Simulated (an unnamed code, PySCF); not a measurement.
Breaking a bond: NaH, singlet.

Computed with: RKS-BP86/6-31G* = restricted BP86/6-31G*, spherical d in PySCF 2.14.0; FCI = unnamed code with full CI/aug-cc-pVDZ, frozen core.

Energies relative to the lowest point of each curve near equilibrium, in kcal/mol:

| R / Å | RKS-BP86/6-31G* |
|---|---|
| 1.42 | 21.9 |
| 1.92 | 0.0 |
| 2.20 | 3.5 |
| 2.59 | 13.0 |
| 2.85 | 19.9 |
| 3.48 | 34.6 |
| 4.16 | 46.1 |
| 4.61 | 51.5 |
| 5.15 | 56.1 |
| 5.68 | 59.2 |
| 6.62 | 62.4 |
| 7.65 | 63.9 |

Q: Predict the corresponding FCI column.

A: 1.42: 24.6; 1.92: 0.0; 2.20: 2.8; 2.59: 11.4; 2.85: 17.7; 3.48: 30.8; 4.16: 38.6; 4.61: 40.8; 5.15: 41.8; 5.68: 42.1; 6.62: 42.3; 7.65: 42.3 (kcal/mol).

The restricted form behind RKS-BP86/6-31G* keeps the bonding electrons paired and can't separate into open-shell fragments.
